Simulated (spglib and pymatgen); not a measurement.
```yaml
crystal:
  lattice:
    - [-1.87707, 1.87707, 3.05586]
    - [1.87707, -1.87707, 3.05586]
    - [1.87707, 1.87707, -3.05586]
  atoms:
    - { symbol: La, position: [0.00000, 0.00000, 0.00000] }
    - { symbol: H, position: [0.75000, 0.25000, 0.50000] }
    - { symbol: H, position: [0.25000, 0.75000, 0.50000] }
    - { symbol: H, position: [0.50000, 0.50000, 0.00000] }
```

Problem. Write the same structure as an XYZ file.

Solution. 
```xyz
4
Lattice="-1.8771 1.8771 3.0559 1.8771 -1.8771 3.0559 1.8771 1.8771 -3.0559" Properties=species:S:1:pos:R:3 pbc="T T T"
La     0.0000     0.0000     0.0000
H      0.0000     1.8771     1.5279
H      1.8771     0.0000     1.5279
H      0.0000     0.0000     3.0559
```

Coordinates from mp-973064 of the Materials Project (computed, not measured). Analysis: spglib and pymatgen, 0.01 Å.
